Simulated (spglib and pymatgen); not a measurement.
```cif
data_Co4Dy4Sn4
_chemical_formula_sum 'Dy4 Co4 Sn4'
_space_group_name_H-M_alt 'Pnma'
_space_group_IT_number 62
_space_group_name_Hall '-P 2ac 2n'
_cell_length_a 7.34203
_cell_length_b 4.56924
_cell_length_c 7.52648
_cell_angle_alpha 90.000
_cell_angle_beta 90.000
_cell_angle_gamma 90.000
loop_
_atom_site_label
_atom_site_type_symbol
_atom_site_symmetry_multiplicity
_atom_site_Wyckoff_symbol
_atom_site_fract_x
_atom_site_fract_y
_atom_site_fract_z
_atom_site_occupancy
Dy1 Dy 4 c 0.48143 0.25000 0.21448 1
Co1 Co 4 c 0.15658 0.25000 0.93287 1
Sn1 Sn 4 c 0.21148 0.75000 0.09965 1
```

**Question.** What layers does a cut along (001) meet, and what is the surface unit cell?

**Answer.** Surface mesh 4.569 Å × 7.342 Å, angle 90.0°, area 33.55 Å². The stacking repeats (up to a lateral shift) every 7.526 Å. Layers (atoms within 0.1 Å grouped), per mesh:

| layer | height (Å) | atoms | gap to next (Å) |
|---|---|---|---|
| 1 | 0.00 | Co | 0.24 |
| 2 | 0.24 | Sn | 0.86 |
| 3 | 1.11 | Dy | 0.53 |
| 4 | 1.64 | Dy | 0.86 |
| 5 | 2.51 | Sn | 0.24 |
| 6 | 2.75 | Co | 1.01 |
| 7 | 3.76 | Co | 0.24 |
| 8 | 4.01 | Sn | 0.86 |
| 9 | 4.87 | Dy | 0.53 |
| 10 | 5.41 | Dy | 0.86 |
| 11 | 6.27 | Sn | 0.24 |
| 12 | 6.52 | Co | 1.01 |

The structure is the DFT-relaxed one (GGA, GGA+U or r2SCAN) of Materials Project entry mp-22228. Worked out with spglib and pymatgen to 0.01 Å.
